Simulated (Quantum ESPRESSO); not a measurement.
```
LiRb2YBr6
1.0
    0.00000     5.55035     5.55035
    5.55035     0.00000     5.55035
    5.55035     5.55035     0.00000
Rb Li Y Br
2 1 1 6
Cartesian
  8.32553   8.32553   8.32553
  2.77518   2.77518   2.77518
  5.55035   5.55035   5.55035
  0.00000   0.00000   0.00000
  2.83549   5.55035   5.55035
  8.26522   5.55035   5.55035
  5.55035   2.83549   5.55035
  5.55035   8.26522   5.55035
  5.55035   5.55035   2.83549
  5.55035   5.55035   8.26522
```
The cell was made here from a computed Materials Project entry: Br5 and its equivalents moved by 0.04 Å along (1.00, 0.00, 0.00), space group kept. The parent is Rb2LiYBr6 in Fm-3m; whether this form has been observed was not checked. Stability against distortions was not tested. The run has no spin polarisation.

A lattice sum over point charges, one formal value an element (Rb +1, Li +1, Y +3, Br -1), with no Sternheimer factor, costs far less than a self-consistent run. Taken along the main axis of each site's self-consistent tensor, it gives:

```csv
site,"V along that axis, point charges (a.u.)"
"Br (atoms 5, 6, 7, 8, 9, 10)",0.035
```

How do the values of PBE PAW (JTH datasets; density from pw.x of a modified build of Quantum ESPRESSO, gradients reconstructed from it by a script) compare?


```json
[
 {"site": "Br", "Vzz, PAW (a.u.)": "1.218", "PAW over point charges": "34"}
]
```
  Cores are frozen. Against all-electron runs on small test molecules, this scheme's |Vzz| missed by −5 % on Br.
